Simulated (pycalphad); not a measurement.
Source of the numbers: pycalphad with the COST 507 light-alloy database (1999); pressure 1 atm. These are 1990s assessments: newer ones move some temperatures and phases.

Molar enthalpy of Zn-21.8Sn (at.%) in equilibrium (SER reference):

```tsv
T (°C)	H (kJ/mol)	phases
577	25.65	LIQUID
537	24.48	LIQUID
497	23.31	LIQUID
457	22.14	LIQUID
417	20.97	LIQUID
397	20.39	LIQUID
377	19.82	LIQUID
337	13.27	HCP_ZN + LIQUID
297	10.84	HCP_ZN + LIQUID
257	9.00	HCP_ZN + LIQUID
217	7.42	HCP_ZN + LIQUID
197	4.61	HCP_ZN + BCT_A5
177	4.05	HCP_ZN + BCT_A5
137	2.96	HCP_ZN + BCT_A5
97	1.88	HCP_ZN + BCT_A5
57	0.83	HCP_ZN + BCT_A5
```

Cooling from 377 °C to 197 °C, across the freezing range, releases 15.2 kJ/mol, or 197 J/g. The slope is 29 J/(mol K) in the liquid and 28 J/(mol K) just below the solidus, where it includes any heat of precipitation. Liquidus 371 °C, solidus 199 °C. Changes were sought between steps of 20 K, so a narrower field can be missed.

HCP_ZN is hcp (Zn); BCT_A5 is bct (Sn).
